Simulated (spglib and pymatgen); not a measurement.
## Zr₅Ti₅Pb₆: a form to analyse

```
CELL_PARAMETERS angstrom
      5.65697     0.00000     0.00000
      0.00000     7.15068     4.27186
      0.00000    -7.15068     4.27186
ATOMIC_POSITIONS crystal
  Zr 0.50000 0.99969 0.76389
  Zr 0.50000 0.76389 0.99969
  Zr 0.00000 0.74962 0.74962
  Zr 0.00000 0.99628 0.22666
  Zr 0.00000 0.22666 0.99628
  Ti 0.25054 0.67017 0.33365
  Ti 0.74946 0.33365 0.67017
  Ti 0.74946 0.67017 0.33365
  Ti 0.25054 0.33365 0.67017
  Ti 0.50000 0.26046 0.26046
  Pb 0.50000 0.60030 0.60030
  Pb 0.50000 0.00675 0.39623
  Pb 0.50000 0.39623 0.00675
  Pb 0.00000 0.39470 0.39470
  Pb 0.00000 0.00038 0.59680
  Pb 0.00000 0.59680 0.00038
```

Problem. Give the reciprocal lattice vectors (with 2π) and the volume of the Brillouin zone.

Solution. rows in 1/Å:
```
 1.1107   0.0000   0.0000
 0.0000   0.4393   0.7354
 0.0000  -0.4393   0.7354
```

Zone volume 0.7177 Å⁻³.

Problem. How many irreducible k-points remain of a Γ-centred 8×6×6 mesh, with time reversal?

Solution. 65 of 288.

Structure: Materials Project mp-1216998, relaxed with DFT. Worked out with spglib and pymatgen to 0.01 Å.
